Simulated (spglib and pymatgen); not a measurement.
Space group C2 (No. 5); a = 12.4690 Å, b = 7.1441 Å, c = 12.8220 Å, α = 90.00°, β = 92.76°, γ = 90.00°

| atom | site | symmetry | x | y | z |
|---|---|---|---|---|---|
| Rb | 4c | 1 | 0.1691 | 0.4894 | 0.1200 |
| Rb | 4c | 1 | 0.1635 | 0.4547 | 0.6229 |
| Cr | 2a | 2 | 0.0000 | 0.0081 | 0.0000 |
| Cr | 4c | 1 | 0.0027 | 0.9713 | 0.2503 |
| Cr | 2b | 2 | 0.5000 | 0.4402 | 0.5000 |
| Cl | 4c | 1 | 0.1654 | 0.9855 | 0.1583 |
| Cl | 4c | 1 | 0.4267 | 0.2677 | 0.1110 |
| Cl | 4c | 1 | 0.0788 | 0.2396 | 0.8934 |
| Cl | 4c | 1 | 0.0769 | 0.1762 | 0.3894 |
| Cl | 4c | 1 | 0.3395 | 0.4567 | 0.3393 |
| Cl | 4c | 1 | 0.0858 | 0.7075 | 0.3981 |

Task: Generate every atomic position in the conventional cell.

Result: 40 atoms, in fractional coordinates:

```json
[
 {"atom": "Rb", "x": "0.1691", "y": "0.4894", "z": "0.1200"},
 {"atom": "Rb", "x": "0.3309", "y": "0.9894", "z": "0.8800"},
 {"atom": "Rb", "x": "0.6691", "y": "0.9894", "z": "0.1200"},
 {"atom": "Rb", "x": "0.8309", "y": "0.4894", "z": "0.8800"},
 {"atom": "Rb", "x": "0.1635", "y": "0.4547", "z": "0.6229"},
 {"atom": "Rb", "x": "0.3365", "y": "0.9547", "z": "0.3771"},
 {"atom": "Rb", "x": "0.6635", "y": "0.9547", "z": "0.6229"},
 {"atom": "Rb", "x": "0.8365", "y": "0.4547", "z": "0.3771"},
 {"atom": "Cr", "x": "0.0000", "y": "0.0081", "z": "0.0000"},
 {"atom": "Cr", "x": "0.5000", "y": "0.5081", "z": "0.0000"},
 {"atom": "Cr", "x": "0.0027", "y": "0.9713", "z": "0.2503"},
 {"atom": "Cr", "x": "0.4973", "y": "0.4713", "z": "0.7497"},
 {"atom": "Cr", "x": "0.5027", "y": "0.4713", "z": "0.2503"},
 {"atom": "Cr", "x": "0.9973", "y": "0.9713", "z": "0.7497"},
 {"atom": "Cr", "x": "0.0000", "y": "0.9402", "z": "0.5000"},
 {"atom": "Cr", "x": "0.5000", "y": "0.4402", "z": "0.5000"},
 {"atom": "Cl", "x": "0.1654", "y": "0.9855", "z": "0.1583"},
 {"atom": "Cl", "x": "0.3346", "y": "0.4855", "z": "0.8417"},
 {"atom": "Cl", "x": "0.6654", "y": "0.4855", "z": "0.1583"},
 {"atom": "Cl", "x": "0.8346", "y": "0.9855", "z": "0.8417"},
 {"atom": "Cl", "x": "0.0733", "y": "0.7677", "z": "0.8890"},
 {"atom": "Cl", "x": "0.4267", "y": "0.2677", "z": "0.1110"},
 {"atom": "Cl", "x": "0.5733", "y": "0.2677", "z": "0.8890"},
 {"atom": "Cl", "x": "0.9267", "y": "0.7677", "z": "0.1110"},
 {"atom": "Cl", "x": "0.0788", "y": "0.2396", "z": "0.8934"},
 {"atom": "Cl", "x": "0.4212", "y": "0.7396", "z": "0.1066"},
 {"atom": "Cl", "x": "0.5788", "y": "0.7396", "z": "0.8934"},
 {"atom": "Cl", "x": "0.9212", "y": "0.2396", "z": "0.1066"},
 {"atom": "Cl", "x": "0.0769", "y": "0.1762", "z": "0.3894"},
 {"atom": "Cl", "x": "0.4231", "y": "0.6762", "z": "0.6106"},
 {"atom": "Cl", "x": "0.5769", "y": "0.6762", "z": "0.3894"},
 {"atom": "Cl", "x": "0.9231", "y": "0.1762", "z": "0.6106"},
 {"atom": "Cl", "x": "0.1605", "y": "0.9567", "z": "0.6607"},
 {"atom": "Cl", "x": "0.3395", "y": "0.4567", "z": "0.3393"},
 {"atom": "Cl", "x": "0.6605", "y": "0.4567", "z": "0.6607"},
 {"atom": "Cl", "x": "0.8395", "y": "0.9567", "z": "0.3393"},
 {"atom": "Cl", "x": "0.0858", "y": "0.7075", "z": "0.3981"},
 {"atom": "Cl", "x": "0.4142", "y": "0.2075", "z": "0.6019"},
 {"atom": "Cl", "x": "0.5858", "y": "0.2075", "z": "0.3981"},
 {"atom": "Cl", "x": "0.9142", "y": "0.7075", "z": "0.6019"}
]
```

Coordinates from mp-568864 of the Materials Project (computed, not measured). (spglib and pymatgen; tolerance 0.01 Å.)
